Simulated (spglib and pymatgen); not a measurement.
Space group P2₁/m (No. 11); a = 9.880 Å, b = 11.756 Å, c = 10.262 Å, α = 90.00°, β = 90.09°, γ = 90.00°

```
atom  site  symmetry       x       y       z
----  ----  --------  ------  ------  ------
K       4f         1  0.6397  0.0072  0.3332
K       2e         m  0.0402  0.7500  0.4184
K       2e         m  0.4090  0.7500  0.1067
Ge      4f         1  0.2339  0.0873  0.2629
Ge      2e         m  0.9095  0.2500  0.1795
Ge      2e         m  0.2017  0.2500  0.9444
Se      4f         1  0.3164  0.5752  0.3564
Se      4f         1  0.2979  0.0832  0.0394
Se      4f         1  0.0062  0.5843  0.7110
Se      2e         m  0.6809  0.2500  0.2005
Se      2e         m  0.2663  0.2500  0.7308
Se      2e         m  0.0373  0.7500  0.0453
Se      2e         m  0.3265  0.2500  0.3722
```

Q: Treat the ions as point charges K +1, Ge +4, Se -2: what are the Madelung potentials and the lattice sum per formula unit?

A: Ewald energy -227.94 eV per K2Ge2Se5 (-21993 kJ/mol). Potentials: K (4f) -11.42 V, K (2e at 0.040, 0.750, 0.418) -9.19 V, K (2e at 0.409, 0.750, 0.107) -10.12 V, Ge (4f) -29.66 V, Ge (2e at 0.910, 0.250, 0.179) -28.45 V, Ge (2e at 0.202, 0.250, 0.944) -28.57 V, Se (4f at 0.316, 0.575, 0.356) 15.03 V, Se (4f at 0.298, 0.083, 0.039) 23.29 V, Se (4f at 0.006, 0.584, 0.711) 23.69 V, Se (2e at 0.681, 0.250, 0.201) 16.73 V, Se (2e at 0.266, 0.250, 0.731) 16.08 V, Se (2e at 0.037, 0.750, 0.045) 24.54 V, Se (2e at 0.327, 0.250, 0.372) 20.73 V (zero of potential: the cell average). This is the point-charge term alone, without repulsion, polarisation or covalency.

Coordinates from mp-29388 of the Materials Project (computed, not measured). (spglib and pymatgen; tolerance 0.01 Å.)
